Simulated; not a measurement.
Unnamed-code run on Ni3Al (P4mm, 4 atoms in the cell): self-consistent single point.

Computed with PBE (plane waves, PAW; the unnamed code).

```yaml
crystal:
  lattice:
    - [3.58785, 0.00000, 0.00000]
    - [0.00000, 3.58785, 0.00000]
    - [0.00000, 0.00000, 3.58785]
  atoms:
    - { symbol: Al, position: [0.00000, 0.00000, 0.01394] }
    - { symbol: Ni, position: [0.00000, 0.50000, 0.50000], spin: 0.5 }
    - { symbol: Ni, position: [0.50000, 0.00000, 0.50000], spin: 0.5 }
    - { symbol: Ni, position: [0.50000, 0.50000, 0.00000], spin: 0.5 }
```
(The spins are starting values, not results.)

Reference input (self-consistent single point, DFT, PBE, plane waves, default PAW files): basis.ecutwfc = 30.9 Ry; kpoints.mp_grid.grid = 7 7 7; hamiltonian.xc = pbe; hamiltonian.pseudopotentials = {kind: paw} (the program's default PAW files); magnetization.spin_polarized = true; scf.occupations.method = gaussian; scf.occupations.width = 0.0073 Ry. This run's input differs from it in these lines:

Input for the unnamed code:
```diff
@@ -11,3 +11,3 @@
 basis:
-  ecutwfc: 30.9 Ry
+  ecutwfc: 16.9 Ry
 kpoints:
```

Output, abridged:

```
SCF iter   1: F=—  HF=-18040.960620 eV  |F-HF|=—  |Δ(HF+E_count)|=         —  Δρ=1.00e-1 (↑1.00e-1 ↓7.87e-2)  dr2=6.79e0  dr2_m=1.09e-1  M=0.912 μB ∫|m|=1.127 μB  β_m=0.30  ethr=3.10e-3  ⟨swp⟩=4.5  Hψ=9356  notcnv=0  defer=10
Mixer restart at iter 1: flushing history
all-band conjugate gradients solve this SCF's bands
preconditioner: auto → Kerker (q_TF=auto, 2.826 Å⁻¹)
   [... lines left out ...]
SCF iter  12: F=—  HF=-18042.026867 eV  |F-HF|=—  |Δ(HF+E_count)|=   2.52e-7  Δρ=8.56e-6 (↑3.93e-6 ↓8.56e-6)  dr2=4.87e-8  dr2_m=3.22e-9  M=0.528 μB ∫|m|=0.674 μB  β_m=0.98  ethr=1.20e-9  ⟨swp⟩=2.0  Hψ=3292  notcnv=0  defer=152
SCF iter  13: F=-18042.026867 eV  HF=-18042.026867 eV  |F-HF|=1.19e-8  |Δ(HF+E_count)|=   1.72e-9  Δρ=3.75e-6 (↑2.22e-6 ↓3.75e-6)  dr2=1.34e-8  dr2_m=2.88e-10  M=0.528 μB ∫|m|=0.674 μB  ethr=8.54e-11  ⟨swp⟩=6.3  Hψ=10170  notcnv=0
SCF 1 converged in 13 iterations: F = -18042.026867 eV  dr2 = 1.34e-8
Magnetization: 0.5276 μB (28.7638 up, 28.2362 down)
Absolute magnetization: 0.6741 μB (∫|ρ↑−ρ↓|, with the PAW one-centre terms)
Spin contamination: 0.0071 ħ² per cell (⟨S²⟩ above its minimum at these occupations)
Per-site moments (μB) at R_I (Å): [(-0.011250959417531344, 1.0320285344250388), (0.1962049520316043, 1.0320285344250388), (0.1962049520316029, 1.0320285344250388), (0.19665329291368272, 1.0465096392630637)]
Free energy (F): -18042.026867 eV
Internal energy: -18042.003430 eV  (E = F + TS)
E sigma→0 (E₀):  -18042.015149 eV
Entropy (-TS):   -0.023438 eV (-5.859 meV/atom)
Fermi energy:    15.044616 eV
--- Forces (eV/Å), atoms counted from 1 ---
  atom   1  Al     0.00000000     0.00000000    -0.21483842
   [... lines left out ...]
  atom   4  Ni     0.00000000     0.00000000     0.00328569
--- Stress (GPa, compression-positive) ---
        0.028377       0.000000       0.000000
        0.000000       0.028377       0.000000
        0.000000       0.000000       0.066797
  P = ⅓ Tr σ = 0.0412 GPa (0.412 kbar)
  The stress holds the Pulay correction. Without it, at fixed plane waves, as pw.x and ABINIT print it: P = -311.8452 GPa
```

The run converged in 13 iterations. Against the reference run the free energy goes up by 4.09 eV/atom, the pressure goes from -3.00 to 0.04 GPa, the largest force goes from 0.354 to 0.215 eV/Å and the size of the net moment goes from 0.20 to 0.13 μB/atom.

The starting cell has typed, rounded lattice constants, without a prior relaxation at this level. Its lattice was rescaled by up to half a per cent. One atom was moved a little off its site on purpose. The magnetic order is the one reached from the typed start; others were not searched systematically. The unnamed code's pressure includes its estimate of the finite-basis (Pulay) stress. Without the estimate this run gives -311.85 GPa. The cutoff lies below the one recommended for these files.
